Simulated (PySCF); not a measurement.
Gas-phase reaction: 2 BH₂F + F₂ ⇌ 2 BHF₂ + H₂

Energies from PySCF (xtb for GFN2), thermal terms from the rigid-rotor harmonic-oscillator model, ideal gas at 1 bar. † marks an energy on the PBE0/def2-TZVP geometry and frequencies; other levels use their own. MP2 and CCSD(T) freeze the core. All species are closed-shell singlets. BH₂F: computed as isolated molecules; such fragments, hydroxides, amides, oligomers or adducts are transient or little studied in the gas. MP2 isn't extrapolated to the basis-set limit. CCSD(T) isn't extrapolated to the basis-set limit.

```tsv
level	ΔH°(298 K), kJ
BLYP/def2-TZVP†	-812
CCSD(T)/def2-TZVPP†	?
GFN2-xTB	-592
M06-2X/def2-TZVP†	-875
MP2/def2-SVP†	-887
PBE/def2-TZVP†	?
PBE0/def2-QZVP†	?
PBE0/def2-TZVP	?
r2SCAN/def2-TZVP†	-852
ωB97X-V/def2-TZVP†	-836
```

Some entries are withheld; supply them.


- CCSD(T)/def2-TZVPP†, ΔH°(298 K), kJ: -848
- PBE/def2-TZVP†, ΔH°(298 K), kJ: -816
- PBE0/def2-QZVP†, ΔH°(298 K), kJ: -844
- PBE0/def2-TZVP, ΔH°(298 K), kJ: -842
